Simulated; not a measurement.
The gradient vanishes at this geometry of [B(Me)3]+.

```xyz
13

B      0.0513     0.1030    -0.2104
C      1.5537    -0.1749    -0.2900
H      1.7874    -1.2435    -0.3026
H      2.1167     0.2805     0.5297
H      1.8924     0.2708    -1.2405
C     -0.5101    -0.6433     1.4050
H     -1.2544    -1.3268     0.9984
H     -0.8954     0.2698     1.8571
H      0.3419    -1.0975     1.8940
C     -1.0821     0.7545    -0.9790
H     -2.0780     0.7417    -0.5388
H     -1.1302     0.2643    -1.9637
H     -0.7934     1.8015    -1.1592
```
Charge +1, spin multiplicity 2.

Q: Is this stationary point a minimum or a saddle point for B3LYP (VWN5)/def2-TZVP, unrestricted? Give the evidence from the Hessian.

A: Minimum. Vibrational wavenumbers (cm⁻¹): 52, 71, 131, 157, 300, 337 (the lowest ones). Another start of this set ends 0.81 kJ/mol lower at this level (same bonds; that end against this one: B–C 1.51/1.63 against 1.52/1.53/1.87 Å; sorted bond angles differing by up to 16°; C–B–C–H torsions 4/5/29/52° against 0/1/57/58°, perhaps another electronic state; Cs). At this point <S²> = 0.75.
